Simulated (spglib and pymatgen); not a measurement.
```cif
data_As4Rh4Sb4
_chemical_formula_sum 'Sb4 As4 Rh4'
_space_group_name_H-M_alt 'P21/c'
_space_group_IT_number 14
_space_group_name_Hall '-P 2ybc'
_cell_length_a 6.38353
_cell_length_b 6.35135
_cell_length_c 6.43334
_cell_angle_alpha 90.000
_cell_angle_beta 114.765
_cell_angle_gamma 90.000
loop_
_atom_site_label
_atom_site_type_symbol
_atom_site_symmetry_multiplicity
_atom_site_Wyckoff_symbol
_atom_site_fract_x
_atom_site_fract_y
_atom_site_fract_z
_atom_site_occupancy
Sb1 Sb 4 e 0.15526 0.37096 0.36632 1
As1 As 4 e 0.65221 0.13677 0.32507 1
Rh1 Rh 4 e 0.71517 0.49195 0.20597 1
```

Task: List the strongest reflections for neutron radiation (λ = 1.5401 Å).

Result: Simulated powder pattern, neutron, λ = 1.5401 Å (kinematic, ideal powder, no thermal factors, coherent scattering alone; the 30 strongest lines at most, above 1 %, up to 2θ = 90°):

```json
[
 {"2θ (°)": "21.58", "d (Å)": "4.113", "I/Imax (%)": "15", "hkl": "(-1 1 1)"},
 {"2θ (°)": "30.57", "d (Å)": "2.921", "I/Imax (%)": "41", "hkl": "(002)"},
 {"2θ (°)": "30.82", "d (Å)": "2.898", "I/Imax (%)": "41", "hkl": "(200)"},
 {"2θ (°)": "32.68", "d (Å)": "2.737", "I/Imax (%)": "100", "hkl": "(-1 2 1)"},
 {"2θ (°)": "33.74", "d (Å)": "2.654", "I/Imax (%)": "47", "hkl": "(012)"},
 {"2θ (°)": "33.96", "d (Å)": "2.637", "I/Imax (%)": "55", "hkl": "(210)"},
 {"2θ (°)": "36.12", "d (Å)": "2.484", "I/Imax (%)": "24", "hkl": "(-2 1 2)"},
 {"2θ (°)": "43.98", "d (Å)": "2.056", "I/Imax (%)": "20", "hkl": "(-2 2 2)"},
 {"2θ (°)": "44.72", "d (Å)": "2.024", "I/Imax (%)": "48", "hkl": "(-1 1 3)"},
 {"2θ (°)": "45.07", "d (Å)": "2.009", "I/Imax (%)": "59", "hkl": "(-3 1 1)"},
 {"2θ (°)": "46.00", "d (Å)": "1.971", "I/Imax (%)": "38", "hkl": "(-1 3 1)"},
 {"2θ (°)": "50.50", "d (Å)": "1.805", "I/Imax (%)": "81", "hkl": "(131)"},
 {"2θ (°)": "51.51", "d (Å)": "1.772", "I/Imax (%)": "23", "hkl": "(-1 2 3)"},
 {"2θ (°)": "51.83", "d (Å)": "1.762", "I/Imax (%)": "22", "hkl": "(-3 2 1)"},
 {"2θ (°)": "52.83", "d (Å)": "1.731", "I/Imax (%)": "55", "hkl": "(-3 1 3)"},
 {"2θ (°)": "52.96", "d (Å)": "1.727", "I/Imax (%)": "38", "hkl": "(202)"},
 {"2θ (°)": "53.54", "d (Å)": "1.710", "I/Imax (%)": "17", "hkl": "(230)"},
 {"2θ (°)": "63.49", "d (Å)": "1.464", "I/Imax (%)": "30", "hkl": "(123)"},
 {"2θ (°)": "63.77", "d (Å)": "1.458", "I/Imax (%)": "30", "hkl": "(321)"},
 {"2θ (°)": "68.48", "d (Å)": "1.369", "I/Imax (%)": "47", "hkl": "(-2 4 2)"},
 {"2θ (°)": "78.46", "d (Å)": "1.218", "I/Imax (%)": "25", "hkl": "(-5 1 1)"},
 {"2θ (°)": "80.47", "d (Å)": "1.192", "I/Imax (%)": "24", "hkl": "(151)+(421)"},
 {"2θ (°)": "82.18", "d (Å)": "1.172", "I/Imax (%)": "17", "hkl": "(-3 2 5)"},
 {"2θ (°)": "82.68", "d (Å)": "1.166", "I/Imax (%)": "24", "hkl": "(-5 2 3)"},
 {"2θ (°)": "82.76", "d (Å)": "1.165", "I/Imax (%)": "19", "hkl": "(052)"},
 {"2θ (°)": "82.89", "d (Å)": "1.163", "I/Imax (%)": "15", "hkl": "(250)+(-4 1 5)"},
 {"2θ (°)": "84.16", "d (Å)": "1.149", "I/Imax (%)": "21", "hkl": "(015)"},
 {"2θ (°)": "86.15", "d (Å)": "1.128", "I/Imax (%)": "35", "hkl": "(-2 4 4)"},
 {"2θ (°)": "86.53", "d (Å)": "1.124", "I/Imax (%)": "44", "hkl": "(-4 4 2)"},
 {"2θ (°)": "86.81", "d (Å)": "1.121", "I/Imax (%)": "19", "hkl": "(-1 4 4)"}
]
```

Coordinates from mp-1219478 of the Materials Project (computed, not measured). Worked out with spglib and pymatgen to 0.01 Å.
